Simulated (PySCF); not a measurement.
Gas-phase reaction: 2 B + BCl3 + 3 F ⇌ 3 BClF

Method: PySCF energies plus ideal-gas RRHO corrections (1 bar). Table values come from the NASA 1993 polynomials. After a fit of one offset per element over all species, the range-separated, M06-2X, PBE0/def2-QZVP and CCSD(T)/def2-TZVPP enthalpies, where run, lie to one side of the table for BClF (+50 kJ/mol): a fault of the table's entry, another state or a shared error of the levels is possible; this was not checked at source. † marks an energy on the PBE0/def2-TZVP geometry and frequencies; other levels use their own. Open shells (unrestricted): B (multiplicity 2, electronic degeneracy 6), F (multiplicity 2, electronic degeneracy 6), BClF (multiplicity 2); the rest are closed-shell singlets. Spin-orbit splitting is ignored; it lowers the true energy and changes the entropy of B, F. For this reaction the table lies outside the span of B3LYP, CCSD(T), M06-2X, MP2, PBE0, r2SCAN, ωB97M-V, ωB97X-V in their largest bases here; which side is off was not settled. The harmonic model lacks anharmonicity and excited electronic states, which grow with temperature; levels with a mode under 35 cm⁻¹ are left out. The table's entry may be an old estimate for BClF (not checked at source).

```csv
level,"ΔH°(298 K), kJ",minus table,"ΔG°(1000 K), kJ"
table,-1896.6,-,-1599.2
PBE/def2-SVP,-1931.3,-34.7,-1631.2
PBE/def2-TZVP†,-1883.1,13.5,-1582.6
PBE0/def2-TZVP,-1798.9,97.7,-1498.3
r2SCAN/def2-TZVP†,-1848.8,47.8,-1548.3
LDA/def2-TZVP†,-2138.4,-241.8,-1837.8
ωB97X-V/def2-TZVP†,-1754.5,142.1,-1454.0
```
